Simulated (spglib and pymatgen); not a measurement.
CeAlRh in Pnma

Space group Pnma (No. 62); a = 7.1334 Å, b = 4.2195 Å, c = 15.7950 Å, α = β = γ = 90.00°

| atom | site | symmetry | x | y | z |
|---|---|---|---|---|---|
| Ce | 4c | .m. | 0.1559 | 0.2500 | 0.4399 |
| Ce | 4c | .m. | 0.0290 | 0.2500 | 0.2200 |
| Al | 4c | .m. | 0.1455 | 0.2500 | 0.6495 |
| Al | 4c | .m. | 0.0056 | 0.2500 | 0.9393 |
| Rh | 4c | .m. | 0.2143 | 0.2500 | 0.0761 |
| Rh | 4c | .m. | 0.2361 | 0.7500 | 0.3168 |

The cell is strained by +2 % along [110]; perpendicular directions and fractional coordinates are kept.

Problem. Give the symmetry of the changed crystal and its independent sites.

Solution. Monoclinic, point group 2/m (order 4, from 8), Pearson symbol mP24. Sites in one of the equivalent settings:

Space group P2₁/c (No. 14); a = 4.2415 Å, b = 15.7950 Å, c = 7.2393 Å, α = 90.00°, β = 90.99°, γ = 90.00°

```tsv
atom	site	symmetry	x	y	z
Ce	4e	1	0.7500	0.4400	0.1559
Ce	4e	1	0.7500	0.2200	0.0290
Al	4e	1	0.2500	0.1495	0.3545
Al	4e	1	0.2500	0.4393	0.4944
Rh	4e	1	0.7500	0.0761	0.2143
Rh	4e	1	0.2500	0.3168	0.2361
```

Coordinates from mp-3344 of the Materials Project (computed, not measured). Analysis: spglib and pymatgen, 0.01 Å.
